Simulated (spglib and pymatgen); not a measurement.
Space group R3m, hexagonal axes (No. 160); a = b = 3.7484 Å, c = 19.1064 Å, α = β = 90.00°, γ = 120.00°

```json
[
 {"atom": "Cr", "site": "3a", "symmetry": "3m", "x": "0.0000", "y": "0.0000", "z": "0.9994"},
 {"atom": "Cu", "site": "3a", "symmetry": "3m", "x": "0.0000", "y": "0.0000", "z": "0.1428"},
 {"atom": "Se", "site": "3a", "symmetry": "3m", "x": "0.0000", "y": "0.0000", "z": "0.2653"},
 {"atom": "Se", "site": "3a", "symmetry": "3m", "x": "0.0000", "y": "0.0000", "z": "0.7445"}
]
```

Q: Expand the sites to the full conventional cell.

A: 12 atoms, in fractional coordinates:

```json
[
 {"atom": "Cr", "x": "0.0000", "y": "0.0000", "z": "0.9994"},
 {"atom": "Cr", "x": "0.3333", "y": "0.6667", "z": "0.6661"},
 {"atom": "Cr", "x": "0.6667", "y": "0.3333", "z": "0.3327"},
 {"atom": "Cu", "x": "0.0000", "y": "0.0000", "z": "0.1428"},
 {"atom": "Cu", "x": "0.3333", "y": "0.6667", "z": "0.8095"},
 {"atom": "Cu", "x": "0.6667", "y": "0.3333", "z": "0.4761"},
 {"atom": "Se", "x": "0.0000", "y": "0.0000", "z": "0.2653"},
 {"atom": "Se", "x": "0.3333", "y": "0.6667", "z": "0.9320"},
 {"atom": "Se", "x": "0.6667", "y": "0.3333", "z": "0.5986"},
 {"atom": "Se", "x": "0.0000", "y": "0.0000", "z": "0.7445"},
 {"atom": "Se", "x": "0.3333", "y": "0.6667", "z": "0.4112"},
 {"atom": "Se", "x": "0.6667", "y": "0.3333", "z": "0.0778"}
]
```

Coordinates from mp-568587 of the Materials Project (computed, not measured). By spglib and pymatgen, symprec 0.01 Å.
